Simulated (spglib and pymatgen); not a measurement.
# LuSnPt in P-62m

```cif
data_Lu3Pt3Sn3
_chemical_formula_sum 'Lu3 Sn3 Pt3'
_space_group_name_H-M_alt 'P-62m'
_space_group_IT_number 189
_space_group_name_Hall 'P -6 -2'
_cell_length_a 7.39626
_cell_length_b 7.39626
_cell_length_c 3.94068
_cell_angle_alpha 90.000
_cell_angle_beta 90.000
_cell_angle_gamma 120.000
loop_
_atom_site_label
_atom_site_type_symbol
_atom_site_symmetry_multiplicity
_atom_site_Wyckoff_symbol
_atom_site_fract_x
_atom_site_fract_y
_atom_site_fract_z
_atom_site_occupancy
Lu1 Lu 3 g 0.40379 0.40379 0.50000 1
Sn1 Sn 3 f 0.00000 0.26163 0.00000 1
Pt1 Pt 2 c 0.33333 0.66667 0.00000 1
Pt2 Pt 1 b 0.00000 0.00000 0.50000 1
```

### Question
How many optical modes are there at Γ, of which symmetry, and which show in IR and Raman spectra?

### Answer
Point group -6m2, 9 atoms in the primitive cell, 27 modes. Γ = 2A1' + 2A2' + 7E' + A1'' + 4A2'' + 2E''. Acoustic: E' + A2''. IR active: 6E' + 3A2''. Raman active: 2A1' + 6E' + 2E''. Silent: 2A2' + A1''. (Labels as in phonopy's character tables, standard setting.)

Coordinates from mp-1079727 of the Materials Project (computed, not measured). By spglib and pymatgen, symprec 0.01 Å.
